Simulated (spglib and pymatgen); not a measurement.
An unreduced description of a crystal follows.

```cif
data_Br20Ce4K8
_chemical_formula_sum 'Br20 Ce4 K8'
_space_group_name_H-M_alt 'P 1'
_space_group_IT_number 1
_cell_length_a 13.38552
_cell_length_b 16.27264
_cell_length_c 18.34683
_cell_angle_alpha 71.740
_cell_angle_beta 136.851
_cell_angle_gamma 145.344
loop_
_space_group_symop_operation_xyz
  'x, y, z'
loop_
_atom_site_label
_atom_site_type_symbol
_atom_site_fract_x
_atom_site_fract_y
_atom_site_fract_z
_atom_site_occupancy
Br1 Br 0.83271 0.32942 0.49717 1
Br2 Br 0.81347 0.56980 0.73755 1
Br3 Br 0.17945 0.56980 0.23755 1
Br4 Br 0.88323 0.76691 0.93466 1
Br5 Br 0.89813 0.76691 0.43466 1
Br6 Br 0.11403 0.13231 0.30006 1
Br7 Br 0.80865 0.16287 0.03567 1
Br8 Br 0.21450 0.03284 0.70059 1
Br9 Br 0.38158 0.86638 0.53413 1
Br10 Br 0.20351 0.73635 0.69905 1
Br11 Br 0.12893 0.13231 0.80006 1
Br12 Br 0.63058 0.03284 0.20059 1
Br13 Br 0.79766 0.86638 0.03413 1
Br14 Br 0.21875 0.57297 0.03567 1
Br15 Br 0.19869 0.32942 0.99717 1
Br16 Br 0.63541 0.32625 0.19905 1
Br17 Br 0.04551 0.73635 0.19905 1
Br18 Br 0.79341 0.32625 0.69905 1
Br19 Br 0.96665 0.16287 0.53567 1
Br20 Br 0.37675 0.57297 0.53567 1
Ce1 Ce 0.42108 0.77878 0.44653 1
Ce2 Ce 0.60440 0.12044 0.78819 1
Ce3 Ce 0.59108 0.12044 0.28819 1
Ce4 Ce 0.40776 0.77878 0.94653 1
K1 K 0.06916 0.89293 0.31477 1
K2 K 0.43482 0.49811 0.41995 1
K3 K 0.94300 0.00629 0.41995 1
K4 K 0.77952 0.49811 0.91995 1
K5 K 0.72446 0.89293 0.81477 1
K6 K 0.57734 0.40111 0.31477 1
K7 K 0.23264 0.40111 0.81477 1
K8 K 0.28770 0.00629 0.91995 1
```

**Question.** Determine the space group and list the independent atoms.

**Answer.** Orthorhombic, point group mmm, Pearson symbol oP32; the primitive cell holds 32 atoms. Sites, in one of the equivalent choices of origin:

Space group Pnma (No. 62); a = 13.3855 Å, b = 9.2535 Å, c = 8.4739 Å, α = β = γ = 90.00°

| atom | site | symmetry | x | y | z |
|---|---|---|---|---|---|
| K | 8d | 1 | 0.1724 | 0.0041 | 0.9474 |
| Ce | 4c | .m. | 0.0067 | 0.2500 | 0.4208 |
| Br | 4c | .m. | 0.1830 | 0.2500 | 0.6298 |
| Br | 8d | 1 | 0.0790 | 0.5450 | 0.3317 |
| Br | 4c | .m. | 0.0074 | 0.2500 | 0.0673 |
| Br | 4c | .m. | 0.2920 | 0.2500 | 0.1668 |

Coordinates from mp-1212039 of the Materials Project (computed, not measured). (spglib and pymatgen; tolerance 0.01 Å.)
